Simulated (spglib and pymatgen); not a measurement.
**Pr$_{2}$EuS$_{4}$ structure problem**

```
CELL_PARAMETERS angstrom
     -4.34349     4.34349     4.33451
      4.34349    -4.34349     4.33451
      4.34349     4.34349    -4.33451
ATOMIC_POSITIONS crystal
  Pr 0.87500 0.49720 0.12220
  Pr 0.50280 0.62500 0.37780
  Pr 0.37500 0.75280 0.87780
  Pr 0.24720 0.12500 0.62220
  Eu 0.00000 0.00000 0.00000
  Eu 0.75000 0.25000 0.50000
  S  0.12959 0.37954 0.90007
  S  0.62046 0.52053 0.75005
  S  0.47947 0.22952 0.09993
  S  0.77048 0.87041 0.24995
  S  0.62041 0.02048 0.74995
  S  0.12954 0.37959 0.40007
  S  0.27053 0.87046 0.25005
  S  0.97952 0.72947 0.59993
```

**Question.** Compute the reciprocal basis b1, b2, b3 (a_i·b_j = 2π δ_ij).

**Answer.** rows in 1/Å:
```
0.0000  0.7233  0.7248
0.7233  0.0000  0.7248
0.7233  0.7233  0.0000
```

Zone volume 0.7583 Å⁻³.

**Question.** How many irreducible k-points remain of a Γ-centred 7×7×7 mesh, with time reversal?

**Answer.** 40 of 343.

The structure is the DFT-relaxed one (GGA, GGA+U or r2SCAN) of Materials Project entry mp-34309. By spglib and pymatgen, symprec 0.01 Å.
